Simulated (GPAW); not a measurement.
# STM contrast on S/Au(100), part 2 of 2

Aim: Tersoff-Hamann images of S/Au(100) at several biases.

GPAW 26.7.0; GPAW, PAW setups; slab in vacuum, relaxation (the session's first sound run).

So far. Step 2 (Relaxation): The relaxation lowered the energy of the cell by 0.547 eV (energies extrapolated to zero smearing; the optimiser's log prints free energies). The largest force left on a free atom is 0.020 eV/Å.

## Step 3: The slab's potential (continued)

Local density of states summed over the bias window over a1 and a2. Sample bias -1 V, constant height 3.0 Å over the top atom.

Ten even steps from '_' (3.42 × 1e-5 arbitrary) to '@' (8.72 × 1e-5 arbitrary):
```
______..::::------::::..____
____..::----======----::..__
....::--====++++++====--::..
::::--==++**######**++==--::
::::--==**##%%%%%%##**==--::
----==++##%%@@@@@@%%##++==--
----==++##%%@@@@@@%%##++==--
----==++##%%@@@@@@%%##++==--
::::--==**##%%%%%%##**==--::
::::--==++**######**++==--::
....::--====++++++====--::..
____..::----======----::..__
______..::::------::::..____
______..::::------::::..____
```
Columns: a1 from 0 to 0.929; rows upwards: a2 from 0 to 0.929.

Tip height over the top atom over a1 and a2. Sample bias 1 V, constant current at the mean current 3.0 Å over the top atom.

Ten even steps from '_' (2.80 Å) to '@' (3.13 Å):
```
____..::--==++++++==--::..__
....::--==++******++==--::..
::::--==****######****==--::
----==**##%%%%%%%%%%##**==--
====++**%%%%@@@@@@%%%%**++==
==++**##%%@@@@@@@@@@%%##**++
++++**##%%@@@@@@@@@@%%##**++
==++**##%%@@@@@@@@@@%%##**++
====++**%%%%@@@@@@%%%%**++==
----==**##%%%%%%%%%%##**==--
::::--==****######****==--::
....::--==++******++==--::..
____..::--==++++++==--::..__
____..::--====++====--::..__
```
Columns: a1 from 0 to 0.929; rows upwards: a2 from 0 to 0.929.

Local density of states summed over the bias window over a1 and a2. Sample bias 1 V, constant height 3.0 Å over the top atom.

Ten even steps from '0' (2.31 × 1e-5 arbitrary) to '9' (5.22 × 1e-5 arbitrary):
```
00012333332100
00123344433210
11234555554321
22345677765432
23356788876533
33457899987543
33457899987543
33457899987543
23356788876533
22345677765432
11234555554321
00123344433210
00012333332100
00012233322100
```
Columns: a1 from 0 to 0.929; rows upwards: a2 from 0 to 0.929.

Force by atom:

```
atom  x (eV/Å)  y (eV/Å)  z (eV/Å)   size
 Au1     0.000     0.000    -0.409  0.409
 Au2     0.000     0.000     0.428  0.428
 Au3     0.000     0.000    -0.020  0.020
 Au4     0.000     0.000    -0.017  0.017
  S5     0.000     0.000     0.018  0.018
```

The potential is flat to 1.2e-5 eV/Å where it is read, so the vacuum is wide enough.

## Step 4: A changed run

One more run, with changed settings.

Contents of run.py:

```python
import json
import numpy as np
from ase import Atoms
from gpaw import GPAW

slab = Atoms(
    ['Au', 'Au', 'Au', 'Au', 'S'],
    positions=[
        [1.44250, 1.44250, 9.00000],
        [0.00000, 0.00000, 11.04000],
        [1.44250, 1.44250, 13.20740],
        [-0.00000, 0.00000, 15.38988],
        [1.44250, 1.44250, 17.35605]],
    cell=[[2.885, 0.0, 0.0], [0.0, 2.885, 0.0], [0.0, 0.0, 25.61727]],
    pbc=[True, True, False])

slab.calc = GPAW(mode='fd', h=0.4, xc='PBE', kpts={'size': (11, 11, 1), 'gamma': True},
                 occupations={'name': 'fermi-dirac', 'width': 0.1}, nbands='160%',
                 convergence={'density': 1e-05}, maxiter=100,
                 poissonsolver={'dipolelayer': 'xy'},
                 symmetry={'tolerance': 1e-3}, txt='slab.txt')
result = {}
energy = slab.get_potential_energy()
fermi = slab.calc.get_fermi_level()
v = slab.calc.get_electrostatic_potential().mean((0, 1)) - fermi
n = slab.calc.get_pseudo_density().mean((0, 1))
L = slab.cell[2, 2]
z = np.arange(len(v)) * L / len(v)
low, high = slab.positions[:, 2].min(), slab.positions[:, 2].max()
below, above = np.interp([low - 6.8, high + 6.8], z, v)
slopes = [np.interp(x, z, np.gradient(v, z)) for x in (low - 6.8, high + 6.8)]
eps = np.array([[slab.calc.get_eigenvalues(k, s) for k in range(len(slab.calc.get_ibz_k_points()))]
                for s in range(slab.calc.get_number_of_spins())]) - fermi
top, bottom = eps[eps < 0].max(), eps[eps > 0].min()
dipole = slab.get_dipole_moment()[2]
print(f'energy {energy:.4f} eV, Fermi level {fermi:.4f} eV, dipole {dipole:.5f} e A')
print(f'potential 6.8 A off the faces, from the Fermi level: lower {below:.4f} eV, upper {above:.4f} eV')
print(f'slope of the potential there: lower {slopes[0]:.5f}, upper {slopes[1]:.5f} eV/A')
print(f'nearest levels on the mesh: {top:.4f} and {bottom:.4f} eV')
print('magnetic moment', round(slab.get_magnetic_moment(), 3))
result.update(energy=energy, fermi=fermi, dipole=dipole, below=below, above=above, slopes=slopes, edges=[top, bottom],
              z=z.tolist(), v=v.tolist(), n=n.tolist(), positions=slab.positions.tolist(),
              forces=slab.get_forces(apply_constraint=False).tolist(), moments=slab.get_magnetic_moments().tolist())
json.dump(result, open('result.json', 'w'))
```

The run is started by

```console
$ OMP_NUM_THREADS=1 OPENBLAS_NUM_THREADS=1 python run.py
```

Output:

```text
energy -13.3354 eV, Fermi level -5.4948 eV, dipole -0.04015 e A
potential 6.8 A off the faces, from the Fermi level: lower 5.0584 eV, upper 5.9312 eV
slope of the potential there: lower -0.00000, upper 0.00000 eV/A
nearest levels on the mesh: -0.1158 and 0.0222 eV
magnetic moment 0.0
```

Run time: 63 s. Hardware: 1 thread of Arm Neoverse V1, shared host; peak memory 0.21 GiB.

The run finished. A setting was moved off its sound value on purpose, so it serves as a test and not as the result.

The fault put into the input: a grid far too coarse (mode = "fd" and h = 0.4).

Side by side:

```
                     quantity   this run  sound run  difference
dipole along the normal (e·Å)  -0.040154  -0.035521    -0.00463
     upper work function (eV)     5.9312     5.8170       0.114
     lower work function (eV)     5.0584     5.0506     0.00780
```

One result that differs is the dipole along the normal, -0.0402 e·Å against -0.0355 e·Å.

## Step 5: What came out

| Quantity | Value |
| --- | --- |
| work function, upper and lower face | 5.817 and 5.051 eV |
| dipole along the normal | -0.0355 e Å |
| corrugation at -1 V | 0.323 Å |
| corrugation at 1 V | 0.330 Å |

**Reading.** The tip height varies by 0.32 to 0.33 Å over the cell, much the same at every bias tried. Negative sample bias images filled states, positive bias empty ones. The two faces differ by 0.77 eV, the step that the slab's dipole makes (e p/(ε0 A) gives 0.77 eV), so the dipole layer is needed. The images are of Tersoff-Hamann type: an s-wave tip, no tip-sample forces, heights closer than in a microscope. The cell of 8.32 Å² holds one S, started on one chosen site; other sites and coverages weren't tried. The in-plane lattice was kept as typed, which isn't the functional's own and leaves some strain; spin-orbit coupling and temperature are left out.

[Logs are printed without paths, hosts, clocks, repeated set-up lines and the standing remarks that a program may print on its own settings, such as how far it seeks lower states.]

[Hosts, paths, dates, database ids (printed as entryN), source tags and the programs' standing remarks are cut or masked in the printed files.]
